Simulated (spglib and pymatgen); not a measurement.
Space group P4/nmm, origin choice 1 (No. 129); a = b = 3.8768 Å, c = 7.3222 Å, α = β = γ = 90.00°

| atom | site | symmetry | x | y | z |
|---|---|---|---|---|---|
| Na | 2c | 4mm | 0.0000 | 0.5000 | 0.3572 |
| Fe | 2a | -4m2 | 0.0000 | 0.0000 | 0.0000 |
| As | 2c | 4mm | 0.5000 | 0.0000 | 0.2137 |

List all atoms of the conventional cell.

6 atoms, in fractional coordinates:

| atom | x | y | z |
|---|---|---|---|
| Na | 0.0000 | 0.5000 | 0.3572 |
| Na | 0.5000 | 0.0000 | 0.6428 |
| Fe | 0.0000 | 0.0000 | 0.0000 |
| Fe | 0.5000 | 0.5000 | 0.0000 |
| As | 0.0000 | 0.5000 | 0.7863 |
| As | 0.5000 | 0.0000 | 0.2137 |

Coordinates from mp-22152 of the Materials Project (computed, not measured). By spglib and pymatgen, symprec 0.01 Å.
